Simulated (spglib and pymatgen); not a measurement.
Total pair distribution g(r) of the ideal crystal, all pairs weighted alike, broadened by a Gaussian of σ = 0.08 Å:

```json
[
 {"r (Å)": "1.2", "g(r)": "0.00"},
 {"r (Å)": "1.3", "g(r)": "0.06"},
 {"r (Å)": "1.4", "g(r)": "0.81"},
 {"r (Å)": "1.5", "g(r)": "2.61"},
 {"r (Å)": "1.6", "g(r)": "2.31"},
 {"r (Å)": "1.7", "g(r)": "0.62"},
 {"r (Å)": "1.8", "g(r)": "0.14"},
 {"r (Å)": "1.9", "g(r)": "0.64"},
 {"r (Å)": "2.0", "g(r)": "1.07"},
 {"r (Å)": "2.1", "g(r)": "0.70"},
 {"r (Å)": "2.2", "g(r)": "0.28"},
 {"r (Å)": "2.3", "g(r)": "0.10"},
 {"r (Å)": "2.4", "g(r)": "0.64"},
 {"r (Å)": "2.5", "g(r)": "1.75"},
 {"r (Å)": "2.6", "g(r)": "1.46"},
 {"r (Å)": "2.7", "g(r)": "0.74"},
 {"r (Å)": "2.8", "g(r)": "1.07"},
 {"r (Å)": "2.9", "g(r)": "1.12"},
 {"r (Å)": "3.0", "g(r)": "0.74"},
 {"r (Å)": "3.1", "g(r)": "0.59"},
 {"r (Å)": "3.2", "g(r)": "0.96"},
 {"r (Å)": "3.3", "g(r)": "1.23"},
 {"r (Å)": "3.4", "g(r)": "1.20"},
 {"r (Å)": "3.5", "g(r)": "1.15"},
 {"r (Å)": "3.6", "g(r)": "1.04"},
 {"r (Å)": "3.7", "g(r)": "0.81"},
 {"r (Å)": "3.8", "g(r)": "0.66"},
 {"r (Å)": "3.9", "g(r)": "0.83"},
 {"r (Å)": "4.0", "g(r)": "0.95"},
 {"r (Å)": "4.1", "g(r)": "1.10"},
 {"r (Å)": "4.2", "g(r)": "1.33"},
 {"r (Å)": "4.3", "g(r)": "1.17"},
 {"r (Å)": "4.4", "g(r)": "1.08"},
 {"r (Å)": "4.5", "g(r)": "1.05"},
 {"r (Å)": "4.6", "g(r)": "0.98"},
 {"r (Å)": "4.7", "g(r)": "1.14"},
 {"r (Å)": "4.8", "g(r)": "1.45"},
 {"r (Å)": "4.9", "g(r)": "1.40"},
 {"r (Å)": "5.0", "g(r)": "0.97"},
 {"r (Å)": "5.1", "g(r)": "0.79"},
 {"r (Å)": "5.2", "g(r)": "0.82"},
 {"r (Å)": "5.3", "g(r)": "0.90"},
 {"r (Å)": "5.4", "g(r)": "0.93"},
 {"r (Å)": "5.5", "g(r)": "0.75"},
 {"r (Å)": "5.6", "g(r)": "0.78"},
 {"r (Å)": "5.7", "g(r)": "0.77"},
 {"r (Å)": "5.8", "g(r)": "0.85"},
 {"r (Å)": "5.9", "g(r)": "1.03"},
 {"r (Å)": "6.0", "g(r)": "1.09"}
]
```

Q: Which structure gives this pair distribution?
A. SrGe(PO4)2, C2/c (No. 15), a = 16.2259 Å, b = 5.0636 Å, c = 7.8899 Å, α = γ = 90.00°, β = 115.46°
B. SrTl2(PO3)4, I-4 (No. 82), a = b = 7.5635 Å, c = 10.2142 Å, α = β = γ = 90.00°
C. SrFe2(P2O7)2, P-1 (No. 2), a = 4.8699 Å, b = 7.2011 Å, c = 7.9791 Å, α = 89.64°, β = 87.41°, γ = 72.95°

A: C, SrFe2(P2O7)2, P-1 (No. 2), a = 4.8699 Å, b = 7.2011 Å, c = 7.9791 Å, α = 89.64°, β = 87.41°, γ = 72.95°

Other candidates: SrGe(PO4)2, DFT-relaxed, Materials Project mp-1020628; SrTl2(PO3)4, DFT-relaxed, Materials Project mp-1208595.

The structure is the DFT-relaxed one (GGA, GGA+U or r2SCAN) of Materials Project entry mp-556067. Analysis: spglib and pymatgen, 0.01 Å.
